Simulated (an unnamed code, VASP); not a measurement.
## SnTe2: VASP beside the unnamed code

Wanted: the spread between two codes on one cell, functional and k mesh. The cell is taken from a series of runs on this material, whose earlier steps may have relaxed, scaled, displaced or heated it; both programs get it as it stands.

Method: plane waves, with VASP 6.6.1 beside it; PBE, in the unnamed code.

### 1. The structure

The cell holds 3 atoms: 1 Sn and 2 Te. Its edges and angles: a = 3.878 Å, b = 3.878 Å, c = 32.411 Å, α = 90.0°, β = 90.0°, γ = 120.0°. Vacuum lies along c.

Coordinates:

```
Sn Te
1.0
     3.87823    0.00000    0.00000
    -1.93911    3.35864    0.00000
     0.00000    0.00000   32.41097
Sn Te
1 2
Direct
  0.33333 0.66667 0.30854
  0.66667 0.33333 0.37333
  0.66667 0.33333 0.24375
```

### 2. VASP: zone-centre phonons, PBE

Second derivatives magnify differences that forces hide, and they need a tight electronic threshold.

Lines of VASP's logs that name or quote its potential files are left out.

Input file INCAR:

```
SYSTEM = SnTe2
PREC = Accurate
ENCUT = 500
EDIFF = 1E-08
NELM = 120
ISMEAR = 1
SIGMA = 0.2
LREAL = .FALSE.
ALGO = Normal
GGA = PE
NBANDS = 19
LORBIT = 11
LWAVE = .FALSE.
LCHARG = .FALSE.
ISIF = 2
IBRION = 8
LASPH = .TRUE.
GGA_COMPAT = .FALSE.
NELMDL = -8
KPAR = 2
```

Input file POSCAR:

```
SnTe2
1.0
    3.8782260957      0.0000000000      0.0000000000
   -1.9391130478      3.3586423205      0.0000000000
    0.0000000000      0.0000000000     32.4109654800
Sn Te
1 2
Direct
    0.3333333333      0.6666666667      0.3085375537
    0.6666666666      0.3333333334      0.3733281006
    0.6666666666      0.3333333334      0.2437470068
```

Input file KPOINTS:

```
Automatic mesh
0
Gamma
12 12 1
0 0 0
```

The projector-augmented-wave data sets are Sn_d and Te (PBE family, release 64).

Run with:

```console
$ mpirun -np 2 vasp_std
```

Numbers of over 12 decimals in the logs are rounded to 6 here.

What it wrote:

```text
[banner, memory and clock lines left out]
running    2 mpi-ranks, on    1 nodes
 distrk:  each k-point on    1 cores,    2 groups
 distr:  one band on    1 cores,    1 groups

 POSCAR found type information on POSCAR SnTe
 POSCAR found :  2 types and       3 ions
 LDA part: xc-table for (Slater+PW92), standard interpolation
 POSCAR, INCAR and KPOINTS ok, starting setup
 FFT: planning ... GRIDC
 FFT: planning ... GRID_SOFT
 FFT: planning ... GRID
 WAVECAR not read
 entering main loop
       N       E                     dE             d eps       ncg     rms          rms(c)
DAV:   1     0.156137300178E+03    0.15614E+03   -0.98434E+03   874   0.964E+02
DAV:   2     0.440193275971E+01   -0.15174E+03   -0.14836E+03  1018   0.204E+02
DAV:   3    -0.933371399103E+01   -0.13736E+02   -0.13662E+02   918   0.745E+01
DAV:   4    -0.983046449831E+01   -0.49675E+00   -0.49421E+00  1068   0.156E+01
DAV:   5    -0.984064630366E+01   -0.10182E-01   -0.10180E-01  1070   0.217E+00
DAV:   6    -0.984089919440E+01   -0.25289E-03   -0.25289E-03  1083   0.247E-01
DAV:   7    -0.984090943408E+01   -0.10240E-04   -0.10240E-04  1086   0.477E-02
DAV:   8    -0.984090984404E+01   -0.40996E-06   -0.40990E-06  1078   0.725E-03    0.604E+00
DAV:   9    -0.979805442442E+01    0.42855E-01   -0.72434E-02   920   0.264E+00    0.365E+00
DAV:  10    -0.978736768261E+01    0.10687E-01   -0.59922E-02   864   0.177E+00    0.313E-01
DAV:  11    -0.978702008126E+01    0.34760E-03   -0.67061E-03   804   0.686E-01    0.226E-01
DAV:  12    -0.978694874610E+01    0.71335E-04   -0.35954E-04  1026   0.144E-01    0.102E-01
DAV:  13    -0.978687273690E+01    0.76009E-04   -0.13333E-04   844   0.910E-02    0.516E-02
DAV:  14    -0.978686640018E+01    0.63367E-05   -0.74839E-05   884   0.450E-02    0.105E-02
[...]
DAV:  22    -0.978710841439E+01   -0.19176E-05   -0.20397E-08   760   0.487E-04    0.505E-04
DAV:  23    -0.978710945657E+01   -0.10422E-05   -0.15833E-08   707   0.373E-04    0.420E-04
DAV:  24    -0.978710999531E+01   -0.53874E-06   -0.34880E-09   710   0.229E-04    0.129E-04
DAV:  25    -0.978711040550E+01   -0.41019E-06   -0.28646E-09   637   0.176E-04    0.225E-04
DAV:  26    -0.978711056398E+01   -0.15848E-06    0.75187E-10   746   0.894E-05    0.604E-05
DAV:  27    -0.978711061500E+01   -0.51029E-07    0.13599E-09   611   0.482E-05    0.456E-05
DAV:  28    -0.978711063200E+01   -0.16993E-07    0.14273E-09   617   0.314E-05    0.108E-05
DAV:  29    -0.978711064053E+01   -0.85288E-08    0.14661E-09   566   0.227E-05
   1 F= -.97871106E+01 E0= -.97856478E+01  d E =-.438851E-02
 Linear response reoptimize wavefunctions to high precision
DAV:   1    -0.978711064362E+01   -0.30909E-08    0.14702E-09   629   0.143E-05
DAV:   2    -0.978711064362E+01    0.18190E-11    0.14710E-09   500   0.711E-06
DAV:   3    -0.978711064362E+01   -0.36380E-11    0.14742E-09   448   0.458E-06
 Linear response DOF=           4
 Linear response progress:
  Degree of freedom:   1/  4
       N       E                     dE             d eps       ncg     rms          rms(c)
RMM:   1    -0.209638708046E+00   -0.20964E+00    0.49699E-01  3302   0.117E+01
RMM:   2    -0.214570088530E+00   -0.49314E-02   -0.13093E-02  4993   0.848E-01    0.563E-02
RMM:   3    -0.214559656635E+00    0.10432E-04   -0.11934E-03  5372   0.233E-01    0.270E-02
RMM:   4    -0.214413460616E+00    0.14620E-03   -0.99910E-05  5694   0.699E-02    0.147E-02
RMM:   5    -0.214317670615E+00    0.95790E-04   -0.13440E-05  5413   0.265E-02    0.321E-03
RMM:   6    -0.214307302478E+00    0.10368E-04   -0.17878E-06  5951   0.100E-02    0.158E-03
RMM:   7    -0.214311921299E+00   -0.46188E-05   -0.19653E-07  6034   0.394E-03    0.216E-04
RMM:   8    -0.214311294042E+00    0.62726E-06    0.35633E-08  6117   0.165E-03    0.993E-05
RMM:   9    -0.214311406308E+00   -0.11227E-06    0.52664E-08  6029   0.744E-04    0.352E-05
RMM:  10    -0.214311335750E+00    0.70558E-07    0.38971E-08  6239   0.339E-04    0.108E-05
RMM:  11    -0.214311366115E+00   -0.30365E-07    0.31967E-08  6210   0.167E-04    0.664E-06
RMM:  12    -0.214311356572E+00    0.95431E-08    0.16284E-08  6193   0.870E-05    0.250E-06
 first order change of Fermi-energy   0.11287E-04
 force on displaced ion       1 direction 1 :  -2.141   0.000   0.000
 Linear response progress:
  Degree of freedom:   2/  4
       N       E                     dE             d eps       ncg     rms          rms(c)
RMM:   1    -0.239202845637E+00   -0.23920E+00    0.33698E-01   876   0.104E+01
RMM:   2    -0.243830569779E+00   -0.46277E-02   -0.14319E-02  1270   0.844E-01    0.124E-01
RMM:   3    -0.243764462394E+00    0.66107E-04   -0.13789E-03  1339   0.244E-01    0.645E-02
RMM:   4    -0.243721895130E+00    0.42567E-04   -0.21410E-04  1429   0.861E-02    0.565E-02
RMM:   5    -0.243486258229E+00    0.23564E-03   -0.80178E-05  1309   0.428E-02    0.124E-02
RMM:   6    -0.243466495544E+00    0.19763E-04   -0.11111E-05  1403   0.154E-02    0.567E-03
RMM:   7    -0.243486708278E+00   -0.20213E-04   -0.58583E-06  1400   0.689E-03    0.107E-03
RMM:   8    -0.243481035737E+00    0.56725E-05   -0.72170E-06  1459   0.270E-03    0.777E-04
RMM:   9    -0.243479687212E+00    0.13485E-05   -0.29154E-06  1370   0.132E-03    0.240E-04
RMM:  10    -0.243480042044E+00   -0.35483E-06   -0.21952E-06  1484   0.593E-04    0.241E-04
RMM:  11    -0.243480339814E+00   -0.29777E-06   -0.25220E-07  1321   0.570E-04    0.692E-05
RMM:  12    -0.243479784959E+00    0.55486E-06   -0.12628E-07  1445   0.253E-04    0.610E-05
RMM:  13    -0.243479494276E+00    0.29068E-06   -0.26573E-07  1432   0.205E-04    0.294E-05
RMM:  14    -0.243479613956E+00   -0.11968E-06   -0.13609E-07  1427   0.127E-04    0.302E-05
RMM:  15    -0.243479598821E+00    0.15135E-07   -0.14626E-07  1464   0.128E-04    0.953E-06
RMM:  16    -0.243479571313E+00    0.27507E-07    0.54814E-09  1472   0.546E-05    0.619E-06
RMM:  17    -0.243479602661E+00   -0.31347E-07   -0.40358E-08  1408   0.374E-05    0.366E-06
RMM:  18    -0.243479592103E+00    0.10558E-07   -0.14048E-09  1369   0.193E-05    0.892E-07
RMM:  19    -0.243479588103E+00    0.40000E-08   -0.86797E-09  1361   0.907E-06    0.140E-06
 first order change of Fermi-energy  -0.30425E-03
 force on displaced ion       1 direction 3 :  -0.000   0.000  -2.654
 Linear response progress:
  Degree of freedom:   3/  4
       N       E                     dE             d eps       ncg     rms          rms(c)
RMM:   1    -0.411181666411E-01   -0.41118E-01    0.37785E-02  6342   0.840E-01
RMM:   2    -0.408898889766E-01    0.22828E-03   -0.20637E-03  5004   0.233E-01    0.379E-02
RMM:   3    -0.409221143534E-01   -0.32225E-04   -0.14989E-04  5751   0.662E-02    0.254E-02
RMM:   4    -0.409329452707E-01   -0.10831E-04   -0.12318E-05  5558   0.195E-02    0.102E-02
RMM:   5    -0.409381905407E-01   -0.52453E-05   -0.18691E-06  5631   0.910E-03    0.173E-03
RMM:   6    -0.409333566854E-01    0.48339E-05   -0.14051E-07  5857   0.246E-03    0.491E-04
RMM:   7    -0.409327967217E-01    0.55996E-06   -0.18684E-07  5970   0.698E-04    0.275E-04
RMM:   8    -0.409323638907E-01    0.43283E-06   -0.86881E-08  5645   0.282E-04    0.892E-05
RMM:   9    -0.409326511279E-01   -0.28724E-06   -0.54804E-08  5884   0.126E-04    0.177E-05
RMM:  10    -0.409326800623E-01   -0.28934E-07    0.99195E-08  6309   0.423E-05    0.881E-06
RMM:  11    -0.409326678805E-01    0.12182E-07    0.21080E-08  5780   0.170E-05    0.131E-06
RMM:  12    -0.409326683483E-01   -0.46780E-09    0.10866E-08  6482   0.571E-06    0.764E-07
 first order change of Fermi-energy   0.60693E-05
 force on displaced ion       2 direction 1 :  -1.099  -0.002  -0.001
 Linear response progress:
  Degree of freedom:   4/  4
       N       E                     dE             d eps       ncg     rms          rms(c)
RMM:   1    -0.771424745860E-01   -0.77142E-01    0.61698E-02  1563   0.982E-01
RMM:   2    -0.768783003848E-01    0.26417E-03   -0.30749E-03  1379   0.254E-01    0.854E-02
RMM:   3    -0.769213138723E-01   -0.43013E-04   -0.17901E-04  1357   0.764E-02    0.465E-02
RMM:   4    -0.769588839605E-01   -0.37570E-04   -0.30494E-05  1332   0.332E-02    0.143E-02
RMM:   5    -0.769681011576E-01   -0.92172E-05   -0.26214E-06  1471   0.124E-02    0.850E-03
RMM:   6    -0.769654460711E-01    0.26551E-05   -0.12433E-06  1451   0.466E-03    0.602E-03
RMM:   7    -0.769585551253E-01    0.68909E-05   -0.11842E-07  1310   0.284E-03    0.136E-03
RMM:   8    -0.769614504360E-01   -0.28953E-05   -0.26129E-08  1363   0.124E-03    0.363E-04
RMM:   9    -0.769622174475E-01   -0.76701E-06   -0.53263E-08  1335   0.574E-04    0.906E-05
RMM:  10    -0.769620963079E-01    0.12114E-06   -0.59364E-08  1513   0.256E-04    0.830E-05
RMM:  11    -0.769621721910E-01   -0.75883E-07   -0.17557E-08  1274   0.219E-04    0.630E-05
RMM:  12    -0.769622755227E-01   -0.10333E-06   -0.18021E-07  1431   0.130E-04    0.332E-05
RMM:  13    -0.769623954535E-01   -0.11993E-06    0.12479E-07  1337   0.104E-04    0.273E-05
RMM:  14    -0.769624747562E-01   -0.79303E-07    0.19402E-07  1450   0.759E-05    0.135E-05
RMM:  15    -0.769624925094E-01   -0.17753E-07   -0.92281E-08  1476   0.468E-05    0.486E-06
RMM:  16    -0.769625065731E-01   -0.14064E-07    0.54613E-08  1463   0.284E-05    0.348E-06
RMM:  17    -0.769625057579E-01    0.81525E-09    0.88652E-11  1407   0.223E-05    0.198E-06
 first order change of Fermi-energy  -0.22186E-02
 force on displaced ion       2 direction 3 :   0.000  -0.000  -2.195
 Linear response finished
```

Hardware: 2 MPI ranks of AMD EPYC 9R45 (Zen 5), shared host.

From OUTCAR (step 2):

```text
ion  position               nearest neighbor table
   1  0.333  0.667  0.309-   2 3.07   3 3.07   2 3.07   3 3.07   2 3.07   3 3.07
   2  0.667  0.333  0.373-   1 3.07   1 3.07   1 3.07
   3  0.667  0.333  0.244-   1 3.07   1 3.07   1 3.07

  LATTYP: Found a hexagonal cell.
 ALAT       =     3.8782260957
 C/A-ratio  =     8.3571624449

 Subroutine GETGRP returns: Found 12 space group operations
 (whereof  6 operations were pure point group operations)

The static configuration has the point symmetry C_3v.
 The point group associated with its full space group is D_3h.

 Found     19 irreducible k-points:

   k-points           NKPTS =     19   k-points in BZ     NKDIM =     19   number of bands    NBANDS=     19

   dimension x,y,z NGX =    28 NGY =   28 NGZ =  240
   dimension x,y,z NGXF=    56 NGYF=   56 NGZF=  480

   ENCUT  =  500.0 eV  36.75 Ry    6.06 a.u.   7.07  7.07 59.09*2*pi/ulx,y,z

   NELECT =      26.0000    total number of electrons

 k-points in reciprocal lattice and weights: Automatic mesh
   0.00000000  0.00000000  0.00000000       0.007
   0.08333333  0.00000000  0.00000000       0.042
   0.16666667  0.00000000  0.00000000       0.042
   0.25000000  0.00000000  0.00000000       0.042
   0.33333333  0.00000000  0.00000000       0.042
   0.41666667  0.00000000  0.00000000       0.042
   0.50000000  0.00000000  0.00000000       0.021
   0.08333333  0.08333333  0.00000000       0.042
   0.16666667  0.08333333  0.00000000       0.083
[...]
0.33333333  0.25000000  0.00000000       0.083
   0.33333333  0.33333333  0.00000000       0.014

 average (electrostatic) potential at core
       1-109.5365       2 -96.8213       3 -96.8213

  Total       -0.4631606     -0.4631606      0.0008252     -0.0000000      0.0000000      0.0000000
  in kB       -1.7577347     -1.7577347      0.0031316     -0.0000000      0.0000000      0.0000000
  external PRESSURE =      -1.1707792 kB  Pullay stress =       0.0000000 kB

  energy-cutoff  :      500.00
  volume of cell :      422.17
      direct lattice vectors                 reciprocal lattice vectors
     3.878226096  0.000000000  0.000000000     0.257849846  0.148869678  0.000000000
    -1.939113048  3.358642321  0.000000000     0.000000000  0.297739356  0.000000000
     0.000000000  0.000000000 32.410965480     0.000000000  0.000000000  0.030853755

 POSITION                                       TOTAL-FORCE (eV/Angst)
 -----------------------------------------------------------------------------------
     -0.00000      2.23909     10.00000         0.000000      0.000000      0.000000
      1.93911      1.11955     12.09992        -0.000000      0.000000      0.003434
      1.93911      1.11955      7.90008        -0.000000      0.000000     -0.003434
 -----------------------------------------------------------------------------------
    total drift:                                0.000000     -0.000000      0.000067

 Eigenvectors and eigenvalues of the dynamical matrix
 ----------------------------------------------------

   1 f  =    2.824207 THz    17.745017 2PiTHz   94.205412 cm-1    11.679977 meV
             X         Y         Z           dx          dy          dz
     -0.000000  2.239095 10.000000    -0.000000   -0.000000   -0.827676
      1.939113  1.119547 12.099924    -0.000000    0.000000    0.396833
      1.939113  1.119547  7.900076     0.000000   -0.000000    0.396833

   2 f  =    2.545814 THz    15.995824 2PiTHz   84.919228 cm-1    10.528638 meV
             X         Y         Z           dx          dy          dz
     -0.000000  2.239095 10.000000     0.558985    0.606223   -0.000000
      1.939113  1.119547 12.099924    -0.271166   -0.294081    0.000000
      1.939113  1.119547  7.900076    -0.271166   -0.294081   -0.000000

   3 f  =    2.545814 THz    15.995824 2PiTHz   84.919228 cm-1    10.528638 meV
             X         Y         Z           dx          dy          dz
     -0.000000  2.239095 10.000000     0.606223   -0.558985    0.000000
      1.939113  1.119547 12.099924    -0.294081    0.271166    0.000000
      1.939113  1.119547  7.900076    -0.294081    0.271166   -0.000000

   4 f  =    2.427976 THz    15.255421 2PiTHz   80.988552 cm-1    10.041296 meV
             X         Y         Z           dx          dy          dz
     -0.000000  2.239095 10.000000    -0.000000   -0.000000    0.000000
      1.939113  1.119547 12.099924    -0.000000    0.000000    0.707107
      1.939113  1.119547  7.900076     0.000000   -0.000000   -0.707107

   5 f  =    1.461324 THz     9.181772 2PiTHz   48.744534 cm-1     6.043549 meV
             X         Y         Z           dx          dy          dz
     -0.000000  2.239095 10.000000     0.000000   -0.000000   -0.000000
      1.939113  1.119547 12.099924     0.479337    0.519843   -0.000000
      1.939113  1.119547  7.900076    -0.479337   -0.519843    0.000000

   6 f  =    1.461324 THz     9.181772 2PiTHz   48.744534 cm-1     6.043549 meV
             X         Y         Z           dx          dy          dz
     -0.000000  2.239095 10.000000    -0.000000    0.000000   -0.000000
      1.939113  1.119547 12.099924     0.519843   -0.479337    0.000000
      1.939113  1.119547  7.900076    -0.519843    0.479337   -0.000000

   7 f/i=    0.006954 THz     0.043695 2PiTHz    0.231970 cm-1     0.028761 meV
             X         Y         Z           dx          dy          dz
     -0.000000  2.239095 10.000000     0.269482   -0.497402    0.000000
      1.939113  1.119547 12.099924     0.277757   -0.512676    0.000000
      1.939113  1.119547  7.900076     0.277757   -0.512676    0.000000

   8 f/i=    0.006954 THz     0.043695 2PiTHz    0.231970 cm-1     0.028761 meV
             X         Y         Z           dx          dy          dz
     -0.000000  2.239095 10.000000    -0.497402   -0.269482    0.000000
      1.939113  1.119547 12.099924    -0.512676   -0.277757    0.000000
      1.939113  1.119547  7.900076    -0.512676   -0.277757    0.000000

   9 f/i=    0.007684 THz     0.048279 2PiTHz    0.256306 cm-1     0.031778 meV
             X         Y         Z           dx          dy          dz
     -0.000000  2.239095 10.000000     0.000000   -0.000000   -0.561206
      1.939113  1.119547 12.099924     0.000000   -0.000000   -0.585255
      1.939113  1.119547  7.900076     0.000000   -0.000000   -0.585255

 ELASTIC MODULI CONTR FROM IONIC RELAXATION (kBar)
 Direction    XX          YY          ZZ          XY          YZ          ZX
 --------------------------------------------------------------------------------
 XX         -79.3557    -55.9310    -83.2655     -0.0000      0.0000     -0.0000
 YY         -55.9310    -79.3557    -83.2655     -0.0000     -0.0000      0.0000
 ZZ         -83.2655    -83.2655   -102.4954     -0.0000     -0.0000     -0.0000
 XY          -0.0000     -0.0000     -0.0000    -11.7123      0.0000     -0.0000
 YZ           0.0000     -0.0000     -0.0000      0.0000     -3.4598     -0.0000
 ZX          -0.0000      0.0000     -0.0000     -0.0000     -0.0000    -78.0991
 --------------------------------------------------------------------------------
```

[end of part 1 of 2]

[Lines on the potential files, build, host, timing and source positions are cut from VASP's logs without a mark.]

[Logs are printed without paths, hosts, clocks, repeated set-up lines and the standing remarks that a program may print on its own settings, such as how far it seeks lower states.]

[Hosts, paths, dates, database ids (printed as entryN), source tags and the programs' standing remarks are cut or masked in the printed files.]

[VASP runs that did not converge can be left out without a line of their own.]
